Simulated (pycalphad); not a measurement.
All values are pycalphad results on the COST 507 light-alloy database (1999) (1 atm), not direct measurements. These are 1990s assessments: newer ones move some temperatures and phases. Phase fractions are per mole of atoms.

Q: Compare equilibrium and Scheil-Gulliver solidification of Al-44.55Zn (wt.%).

A: Both start at the liquidus, 851 K. In full equilibrium the last liquid goes at 758 K (range 93 K), and at 750 K the alloy holds fcc. With no diffusion in the solid (Scheil-Gulliver, steps of 2 K) the liquid lasts to an invariant point at 654 K (range 197 K), where the last 0.09 of it freezes; the solid then holds fcc 0.93, hcp (Zn) 0.07.

```
last step ahead of the change, T (K)  liquid left there  liquid composition there (wt.%)  solids forming below it
------------------------------------  -----------------  -------------------------------  -----------------------
851                                                1.00                          44.5 Zn                      fcc
654                                                0.09                          94.8 Zn           fcc + hcp (Zn)
```
Solids once formed stay as they are in this model, so peritectic reactions do not proceed; the changes are located to one step.
